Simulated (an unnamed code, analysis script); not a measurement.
## Collinear and non-collinear states of a free-standing triangular Os monolayer, spacing 3.288 Å: cost of one run

unnamed code; unnamed-code DFT on spinors from a typed pattern of moment directions; LDA, PAW default. The cell holds 4 atoms.

input.yaml

```yaml
crystal:
  lattice:
    - [6.576, 0.0, 0.0]
    - [-3.288, 5.694984, 0.0]
    - [0.0, 0.0, 14.0]
  atoms:
    - { symbol: Os, position: [0.0, 0.0, 0.5], spin: 2.22, spin_axis: [-0.843725, -0.512289, -0.160271] }
    - { symbol: Os, position: [0.0, 0.5, 0.5], spin: 2.22, spin_axis: [-0.108661, -0.978544, 0.175058] }
    - { symbol: Os, position: [0.5, 0.0, 0.5], spin: 2.22, spin_axis: [-0.078915, 0.483384, -0.871844] }
    - { symbol: Os, position: [0.5, 0.5, 0.5], spin: 2.22, spin_axis: [0.870336, 0.157825, -0.466483] }
kpoints:
  mp_grid: { grid: [10, 10, 1] }
hamiltonian:
  xc: lda
scf:
  occupations: { method: fermi_dirac, width: 0.1 }
  max_iter: 120
  convergence: { dr2_threshold: 1.0e-08 }
  lower_state_search: "off"
basis:
  ecutwfc: 420.0
magnetization:
  noncollinear: true
output:
  write_density: true
  write_potential: true
  elf: true
  volumetric_format: npy
```

Run with:

```
$ dft run input.yaml --threads 2 --pin off --max-ram 8192MiB --backend cpu --events-out ev --progress --plain --runs-dir out
```

For reference, a run of the same kind (4 atoms, 31 k-points, 78 bands, 10,115 plane waves and two-component spinors; 22 SCF cycles) took 6.3 min and 2.4 GiB on the same hardware.

Q: Estimate wall time and peak memory on 2 threads of Arm Neoverse V1, shared host.

A cutoff of 420 eV is a sphere of radius 10.5 Å⁻¹, so a cell of 524 Å³ holds about V·G³/6π² = 10,247 plane waves. Symmetry cuts the 10×10×1 mesh from 100 to 52 points. The run has 52 k-points, 78 bands, 10,115 plane waves and two-component spinors. Taking the work of a cycle as k-points × spins × bands × plane waves, that is 1.7 times the reference, or 11 min at the reference's 22 cycles. The run needed 54 SCF cycles, which makes it about 26 min. One copy of the wavefunctions takes 1.2 GiB at 16 bytes a coefficient, against 0.73 GiB in the reference; grids, projectors and work arrays come on top. Measured: about 17 min, with a peak of 4.5 GiB. The run was quicker than this simple count says.

[Logs and program files are shortened in this print: banners, set-up blocks, solver, clock and traceback lines can be left out without a mark of their own.]

[Logs are printed without paths, hosts, clocks, repeated set-up lines and the standing remarks that a program may print on its own settings, such as how far it seeks lower states.]

[Hosts, paths, dates, database ids (printed as entryN), source tags and the programs' standing remarks are cut or masked in the printed files.]
